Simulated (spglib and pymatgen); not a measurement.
Space group Pnma (No. 62); a = 13.5555 Å, b = 7.9293 Å, c = 6.5737 Å, α = 90.00°, β = 90.00°, γ = 90.00°

| atom | site | symmetry | x | y | z |
|---|---|---|---|---|---|
| Mn | 4a | -1 | 0.0000 | 0.0000 | 0.0000 |
| Mn | 4c | .m. | 0.2681 | 0.2500 | 0.0004 |
| Sn | 4c | .m. | 0.0885 | 0.2500 | 0.4228 |
| Se | 8d | 1 | 0.1697 | 0.5009 | 0.2363 |
| Se | 4c | .m. | 0.0924 | 0.2500 | 0.8157 |
| Se | 4c | .m. | 0.4188 | 0.2500 | 0.2588 |

List all atoms of the conventional cell.

28 atoms, in fractional coordinates:

| atom | x | y | z |
|---|---|---|---|
| Mn | 0.0000 | 0.0000 | 0.0000 |
| Mn | 0.0000 | 0.5000 | 0.0000 |
| Mn | 0.5000 | 0.0000 | 0.5000 |
| Mn | 0.5000 | 0.5000 | 0.5000 |
| Mn | 0.2319 | 0.7500 | 0.5004 |
| Mn | 0.2681 | 0.2500 | 0.0004 |
| Mn | 0.7319 | 0.7500 | 0.9996 |
| Mn | 0.7681 | 0.2500 | 0.4996 |
| Sn | 0.0885 | 0.2500 | 0.4228 |
| Sn | 0.4115 | 0.7500 | 0.9228 |
| Sn | 0.5885 | 0.2500 | 0.0772 |
| Sn | 0.9115 | 0.7500 | 0.5772 |
| Se | 0.1697 | 0.5009 | 0.2363 |
| Se | 0.1697 | 0.9991 | 0.2363 |
| Se | 0.3303 | 0.0009 | 0.7363 |
| Se | 0.3303 | 0.4991 | 0.7363 |
| Se | 0.6697 | 0.5009 | 0.2637 |
| Se | 0.6697 | 0.9991 | 0.2637 |
| Se | 0.8303 | 0.0009 | 0.7637 |
| Se | 0.8303 | 0.4991 | 0.7637 |
| Se | 0.0924 | 0.2500 | 0.8157 |
| Se | 0.4076 | 0.7500 | 0.3157 |
| Se | 0.5924 | 0.2500 | 0.6843 |
| Se | 0.9076 | 0.7500 | 0.1843 |
| Se | 0.0812 | 0.7500 | 0.7588 |
| Se | 0.4188 | 0.2500 | 0.2588 |
| Se | 0.5812 | 0.7500 | 0.7412 |
| Se | 0.9188 | 0.2500 | 0.2412 |

Coordinates from mp-1193446 of the Materials Project (computed, not measured). (spglib and pymatgen; tolerance 0.01 Å.)
